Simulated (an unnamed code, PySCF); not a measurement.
This unnamed-code input computes a BLYP/def2-TZVPD energy:

Input for the unnamed code:
```yaml
crystal:
  periodic: [false, false, false]
  atoms:
    - {symbol: C, position_ang: [-0.43925231, 0.08121177, 0.15999257]}
    - {symbol: C, position_ang: [0.75576446, -0.13973056, -0.27527846]}
    - {symbol: H, position_ang: [-0.61641144, 0.83013740, 0.92817377]}
    - {symbol: H, position_ang: [-1.28266149, -0.47902467, -0.23645844]}
basis:
  gaussian:
    orbitals: def2-TZVPD
hamiltonian:
  xc: {name: BLYP}
output: {forces: true}
```

Question: Write an input for the same energy in PySCF and say what it gives.

Answer: 
```python
from pyscf import gto, scf, dft

mol = gto.M(
    atom='''
    C    -0.43925231    0.08121177    0.15999257
    C     0.75576446   -0.13973056   -0.27527846
    H    -0.61641144    0.83013740    0.92817377
    H    -1.28266149   -0.47902467   -0.23645844
    ''',
    basis='def2-tzvpd',
    charge=0,
    spin=0,
    verbose=4,
)

mf = dft.RKS(mol, xc='blyp').density_fit(auxbasis='def2-universal-jkfit')
mf.grids.level = 3
mf.conv_tol = 1e-9
mf.max_cycle = 100
mf.max_memory = 1500
mf.kernel()
if not mf.converged:
    mf = mf.newton()
    mf.kernel(mf.make_rdm1())
mf.analyze()
```
It gives -77.26364 Eh, and the unnamed code -77.26360 Eh, a difference of 0.04 mEh, from the treatment of integrals and grids.
